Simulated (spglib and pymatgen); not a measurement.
```cif
data_C4Co6O20Se4
_chemical_formula_sum 'Co6 C4 Se4 O20'
_space_group_name_H-M_alt 'C2/m'
_space_group_IT_number 12
_space_group_name_Hall '-C 2y'
_cell_length_a 9.30129
_cell_length_b 6.63049
_cell_length_c 7.93463
_cell_angle_alpha 90.000
_cell_angle_beta 117.606
_cell_angle_gamma 90.000
loop_
_space_group_symop_operation_xyz
  'x, y, z'
  '-x, -y, -z'
  '-x, y, -z'
  'x, -y, z'
  'x+1/2, y+1/2, z'
  '-x+1/2, -y+1/2, -z'
  '-x+1/2, y+1/2, -z'
  'x+1/2, -y+1/2, z'
loop_
_atom_site_label
_atom_site_type_symbol
_atom_site_symmetry_multiplicity
_atom_site_Wyckoff_symbol
_atom_site_fract_x
_atom_site_fract_y
_atom_site_fract_z
_atom_site_occupancy
Co1 Co 2 b 0.00000 0.50000 0.00000 1
Co2 Co 4 i 0.19180 0.00000 0.18050 1
C1 C 4 i 0.04300 0.50000 0.43590 1
Se1 Se 4 i 0.15915 0.00000 0.74230 1
O1 O 4 i 0.30390 0.00000 0.48140 1
O2 O 4 i 0.05880 0.00000 0.87850 1
O3 O 4 i 0.44915 0.00000 0.25690 1
O4 O 8 j 0.19455 0.31160 0.15250 1
```

### Question
Do the factor-group analysis of the Γ-point phonons.

### Answer
Point group 2/m, 17 atoms in the primitive cell, 51 modes. Γ = 15Ag + 9Bg + 10Au + 17Bu. Acoustic: Au + 2Bu. IR active: 9Au + 15Bu. Raman active: 15Ag + 9Bg. Silent: none. (Labels as in phonopy's character tables, standard setting.)

Coordinates from mp-552260 of the Materials Project (computed, not measured). Worked out with spglib and pymatgen to 0.01 Å.
